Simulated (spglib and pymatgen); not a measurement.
```cif
data_F24Lu4Rb12
_chemical_formula_sum 'Rb12 Lu4 F24'
_space_group_name_H-M_alt 'Fm-3m'
_space_group_IT_number 225
_space_group_name_Hall '-F 4 2 3'
_cell_length_a 9.41558
_cell_length_b 9.41558
_cell_length_c 9.41558
_cell_angle_alpha 90.000
_cell_angle_beta 90.000
_cell_angle_gamma 90.000
loop_
_atom_site_label
_atom_site_type_symbol
_atom_site_symmetry_multiplicity
_atom_site_Wyckoff_symbol
_atom_site_fract_x
_atom_site_fract_y
_atom_site_fract_z
_atom_site_occupancy
Rb1 Rb 8 c 0.25000 0.25000 0.25000 1
Rb2 Rb 4 b 0.50000 0.50000 0.50000 1
Lu1 Lu 4 a 0.00000 0.00000 0.00000 1
F1 F 24 e 0.00000 0.00000 0.22201 1
```

Problem. Which lines does a powder of this crystal give with Cu Kα radiation (λ = 1.54184 Å)?

Solution. Simulated powder pattern, Cu Kα, λ = 1.54184 Å (kinematic, ideal powder, no thermal factors, no anomalous dispersion; the 30 strongest lines at most, above 1 %, up to 2θ = 90°):

```tsv
2θ (°)	I/Imax (%)	hkl
16.31	16	(111)
18.85	12	(200)
26.78	100	(220)
31.51	5.6	(311)
38.24	36	(400)
41.82	1.4	(331)
42.96	5.4	(420)
47.30	42	(422)
50.36	4.1	(511)+(333)
55.18	23	(440)
57.95	3.5	(531)
58.85	2.6	(442)+(600)
62.37	21	(620)
69.12	7.3	(444)
71.57	2.2	(551)+(711)
72.37	1.4	(640)
75.57	23	(642)
77.94	1.4	(553)+(731)
81.84	3.4	(800)
84.94	1.3	(644)+(820)
88.01	12	(822)+(660)
```

Coordinates from mp-1206967 of the Materials Project (computed, not measured). Worked out with spglib and pymatgen to 0.01 Å.
